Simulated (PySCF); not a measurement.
Gas-phase reaction: 2 B + 5 C2H4 → 2 B(CH3)3 + C4H2

Method: PySCF energies plus ideal-gas RRHO corrections (1 bar). † marks an energy on the PBE0/def2-TZVP geometry and frequencies; other levels use their own. CCSD(T) freezes the core. Open shells (unrestricted): B (multiplicity 2, electronic degeneracy 6); the rest are closed-shell singlets. Spin-orbit splitting is ignored; it lowers the true energy and changes the entropy of B. Methyl groups turn as free rotors in B(CH3)3. CCSD(T) isn't extrapolated to the basis-set limit. The harmonic model lacks anharmonicity and excited electronic states, which grow with temperature; levels with a mode under 35 cm⁻¹ are left out.

ΔH° and ΔS° at 298 K: BLYP/def2-TZVP† -1129 kJ, -520 J/K; CCSD(T)/def2-SVP† -1134 kJ, -520 J/K; M06-2X/def2-TZVP† -1221 kJ, -520 J/K; PBE/def2-SVP -1284 kJ, -520 J/K; PBE/def2-TZVP† -1244 kJ, -520 J/K.

Problem. With the heat capacities included, give log10 K (1 bar) at 500, 600, 1000, 1800, 2000 K from BLYP/def2-TZVP†, CCSD(T)/def2-SVP†, M06-2X/def2-TZVP†, PBE/def2-SVP, PBE/def2-TZVP†.

Solution. 
```
T (K)  BLYP/def2-TZVP†  CCSD(T)/def2-SVP†  M06-2X/def2-TZVP†  PBE/def2-SVP  PBE/def2-TZVP†
-----  ---------------  -----------------  -----------------  ------------  --------------
500               90.9               91.4              100.5         107.0           102.9
600               71.3               71.7               79.2          84.7            81.3
1000              32.2               32.4               37.0          40.3            38.2
1800               6.4                6.5                9.1          10.9             9.7
2000               3.2                3.4                5.6           7.3             6.2
```
